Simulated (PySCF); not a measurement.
Gas-phase reaction: SiBr4 + 3 SiH4 ⇌ 4 SiH3Br

Computed with PySCF and rigid-rotor harmonic-oscillator thermochemistry at 1 bar. 'Table' is the NASA 1993 thermochemical table (part measured, part estimated). † marks an energy on the PBE0/def2-TZVP geometry and frequencies; other levels use their own. 6-31G* has spherical d functions here. All species are closed-shell singlets. B3LYP is the form with VWN-RPA correlation. Br: all electrons, no relativistic terms. The table's entry may be an old estimate for SiBr4, SiH3Br (not checked at source).

ωB97M-V/def2-TZVP† gives ΔH°(298 K) = 3.8 kJ.

Task: What does B3LYP/6-31G* give, and where does the table lie?

Result: B3LYP/6-31G*: -10.9 kJ. Table: -0.4 kJ.
